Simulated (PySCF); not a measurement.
Gas-phase reaction: In(CH3)3 + 2 C3H5 (allyl) = InCH3 + 4 C2H4

Method: PySCF energies plus ideal-gas RRHO corrections (1 bar). S°(298 K) at PBE0/def2-TZVP differs from the NASA 1993 table for C3H5 (allyl) (-17 J/mol/K); whether the harmonic model or the table's entry is off was not settled. † marks an energy on the PBE0/def2-TZVP geometry and frequencies; other levels use their own. MP2 and CCSD(T) freeze the core. Open shells (unrestricted): C3H5 (allyl) (multiplicity 2); the rest are closed-shell singlets. B3LYP is the form with VWN-RPA correlation. In: scalar-relativistic def2 core potential, no spin-orbit coupling. Methyl groups turn as free rotors in In(CH3)3. InCH3: computed as isolated molecules; such fragments, hydroxides, amides, oligomers or adducts are transient or little studied in the gas. MP2 isn't extrapolated to the basis-set limit; its ΔH°(298 K) is -67.1 kJ in def2-SVP and -71.5 kJ in def2-TZVPP. CCSD(T) isn't extrapolated to the basis-set limit. The harmonic model lacks anharmonicity and excited electronic states, which grow with temperature; levels with a mode under 35 cm⁻¹ are left out. Soft modes under 120 cm⁻¹ make the harmonic entropy rough for In(CH3)3. Warning, spin contamination: C3H5 (allyl) (CCSD(T)/def2-SVP†, HF/def2-TZVP†, MP2/def2-TZVPP†).

```tsv
level	ΔE electronic, kJ	ΔH°(298 K), kJ	ΔS°(298 K), J/K	ΔG°(1200 K), kJ
B3LYP/def2-TZVP†	-68	-61	249	-340
CCSD(T)/def2-SVP†	-62	-56	249	-335
HF/def2-TZVP†	19	25	249	-254
M06-2X/def2-TZVP†	-45	-38	249	-317
MP2/def2-TZVPP†	-78	-72	249	-351
PBE/def2-SVP	-20	-16	248	-294
PBE/def2-TZVP†	-27	-21	249	-300
PBE0/def2-TZVP	-2	4	249	-275
r2SCAN/def2-TZVP†	25	31	249	-248
LDA/def2-TZVP†	26	32	249	-247
ωB97X-V/def2-TZVP†	-12	-5	249	-285
```
ΔH° is lowest at MP2/def2-TZVPP† and highest at LDA/def2-TZVP†. No reference value is set beside these.
